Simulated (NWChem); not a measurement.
Species: CH3ISSe; SMILES CS[Se]I

```xyz
7

Se     0.9569     0.7467    -0.1159
I     -0.1852    -1.5543     0.0306
S     -0.4981     2.1514     0.6397
C     -1.5626     2.4810    -0.7898
H     -0.9839     2.8783    -1.6341
H     -2.2917     3.2346    -0.4548
H     -2.0984     1.5683    -1.0863
```
Atoms are numbered in this order, from 1.

Results from NWChem. Geometry: optimised at PBE0/def2-SVP. Not confirmed as a minimum by frequencies. def2 effective core potentials on I; no spin-orbit coupling. Ions are spin-unrestricted doublets at the neutral geometry; other ion states weren't tried.

For level PBE/def2-SVP:

```yaml
vertical ionisation energy, ΔSCF (eV): 8.28
"−ε(HOMO) (eV)": 5.45
```

Problem. What are these values for level CAM-B3LYP/def2-SVP?

Solution. 
| Quantity | Result |
|---|---|
| vertical ionisation energy, ΔSCF (eV) | 8.76 |
| −ε(HOMO) (eV) | 7.84 |
